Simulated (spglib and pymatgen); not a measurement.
CeSiGeRh₂ in I4mm

```cif
data_Ce2Ge2Rh4Si2
_chemical_formula_sum 'Ce2 Si2 Ge2 Rh4'
_space_group_name_H-M_alt 'I4mm'
_space_group_IT_number 107
_space_group_name_Hall 'I 4 -2'
_cell_length_a 4.13490
_cell_length_b 4.13490
_cell_length_c 10.30433
_cell_angle_alpha 90.000
_cell_angle_beta 90.000
_cell_angle_gamma 90.000
loop_
_atom_site_label
_atom_site_type_symbol
_atom_site_symmetry_multiplicity
_atom_site_Wyckoff_symbol
_atom_site_fract_x
_atom_site_fract_y
_atom_site_fract_z
_atom_site_occupancy
Ce1 Ce 2 a 0.00000 0.00000 0.99873 1
Si1 Si 2 a 0.00000 0.00000 0.37250 1
Ge1 Ge 2 a 0.00000 0.00000 0.61848 1
Rh1 Rh 4 b 0.00000 0.50000 0.25514 1
```

Q: What layers does a cut along (100) meet, and what is the surface unit cell?

A: Surface mesh 4.135 Å × 10.304 Å, angle 90.0°, area 42.61 Å². The stacking repeats (up to a lateral shift) every 2.067 Å. Layers (atoms within 0.1 Å grouped), per mesh:

```tsv
layer	height (Å)	atoms	gap to next (Å)
1	0.00	Ce Ge Rh2 Si	2.07
```

Coordinates from mp-1226517 of the Materials Project (computed, not measured). Analysis: spglib and pymatgen, 0.01 Å.
